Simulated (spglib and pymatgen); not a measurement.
```cif
data_Al4Br4O4
_chemical_formula_sum 'Al4 Br4 O4'
_space_group_name_H-M_alt 'Pca21'
_space_group_IT_number 29
_space_group_name_Hall 'P 2c -2ac'
_cell_length_a 5.58632
_cell_length_b 8.90473
_cell_length_c 4.97325
_cell_angle_alpha 90.000
_cell_angle_beta 90.000
_cell_angle_gamma 90.000
loop_
_atom_site_label
_atom_site_type_symbol
_atom_site_symmetry_multiplicity
_atom_site_Wyckoff_symbol
_atom_site_fract_x
_atom_site_fract_y
_atom_site_fract_z
_atom_site_occupancy
Al1 Al 4 a 0.40851 0.08791 0.49261 1
Br1 Br 4 a 0.49581 0.67530 0.08844 1
O1 O 4 a 0.37118 0.03335 0.14795 1
```

**Question.** List the strongest reflections for neutron radiation (λ = 1.5401 Å).

**Answer.** Simulated powder pattern, neutron, λ = 1.5401 Å (kinematic, ideal powder, no thermal factors, coherent scattering alone; the 30 strongest lines at most, above 1 %, up to 2θ = 90°):

```csv
2θ (°),I/Imax (%),hkl
9.92,100,(010)
25.96,87,(111)
30.07,46,(030)
31.33,39,(121)
32.01,21,(200)
36.08,40,(002)
38.27,20,(211)
42.25,16,(221)
44.49,15,(230)
47.57,24,(141)
47.65,37,(032)
48.28,17,(231)
48.99,16,(202)
53.48,24,(311)
57.31,26,(151)
58.56,20,(232)
58.97,15,(113)
61.93,27,(123)
65.39,16,(203)
66.33,26,(213)
67.85,21,(410)
67.94,15,(161)
68.24,32,(341)
69.11,16,(223)
70.60,19,(420)
73.07,16,(143)
77.79,14,(313)
79.33,21,(412)
80.99,18,(153)
81.93,22,(422)
```

Structure: Materials Project mp-1214833, relaxed with DFT. Analysis: spglib and pymatgen, 0.01 Å.
